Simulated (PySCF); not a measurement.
Gas-phase reaction: 3 SnH₃F + 2 SnCl₄ ⇌ 4 SnH₂Cl₂ + SnHF₃

Method: PySCF energies plus ideal-gas RRHO corrections (1 bar). † marks an energy on the PBE0/def2-TZVP geometry and frequencies; other levels use their own. CCSD(T) freezes the core. All species are closed-shell singlets. Sn: scalar-relativistic def2 core potential, no spin-orbit coupling. SnH₃F, SnH₂Cl₂, SnHF₃: computed as isolated molecules; such fragments, hydroxides, amides, oligomers or adducts are transient or little studied in the gas. CCSD(T) isn't extrapolated to the basis-set limit; its ΔH°(298 K) is -28.6 kJ in def2-SVP and -39.4 kJ in def2-TZVPP. The harmonic model lacks anharmonicity and excited electronic states, which grow with temperature; levels with a mode under 35 cm⁻¹ are left out. Soft modes under 120 cm⁻¹ make the harmonic entropy rough for SnCl₄, SnH₂Cl₂.

```tsv
level	ΔE electronic, kJ	ΔH°(298 K), kJ	ΔS°(298 K), J/K	ΔG°(800 K), kJ
BLYP/def2-TZVP†	-45	-44	41	-77
CCSD(T)/def2-TZVPP†	-40	-39	41	-72
M06-2X/def2-TZVP†	-48	-47	41	-80
PBE0/def2-TZVP	-49	-48	41	-81
LDA/def2-TZVP†	-43	-42	41	-74
ωB97M-V/def2-TZVP†	-42	-41	41	-74
ωB97X-V/def2-TZVP†	-45	-44	41	-77
```
ΔH° is lowest at PBE0/def2-TZVP and highest at CCSD(T)/def2-TZVPP†. No reference value is set beside these.
